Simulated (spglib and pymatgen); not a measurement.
```
CELL_PARAMETERS angstrom
     -2.57668     2.57668     5.85877
      2.57668    -2.57668     5.85877
      2.57668     2.57668    -5.85877
ATOMIC_POSITIONS crystal
  Pr 0.00000 0.00000 0.00000
  Pr 0.75000 0.25000 0.50000
  As 0.50000 0.50000 0.00000
  As 0.25000 0.75000 0.50000
  O  0.71156 0.33193 0.88865
  O  0.08193 0.69328 0.12037
  O  0.44328 0.82291 0.11135
  O  0.57291 0.96156 0.87963
  O  0.03844 0.91807 0.61135
  O  0.66807 0.55672 0.37963
  O  0.30672 0.42709 0.38865
  O  0.17709 0.28844 0.62037
```

**Question.** Compute the reciprocal basis b1, b2, b3 (a_i·b_j = 2π δ_ij).

**Answer.** rows in 1/Å:
```
0.0000  1.2192  0.5362
1.2192  0.0000  0.5362
1.2192  1.2192  0.0000
```

Zone volume 1.594 Å⁻³.

**Question.** Reduce the Γ-centred 10×10×10 Monkhorst–Pack mesh by symmetry and time reversal: how many points are left?

**Answer.** 144 of 1000.

Coordinates from mp-754109 of the Materials Project (computed, not measured). Worked out with spglib and pymatgen to 0.01 Å.
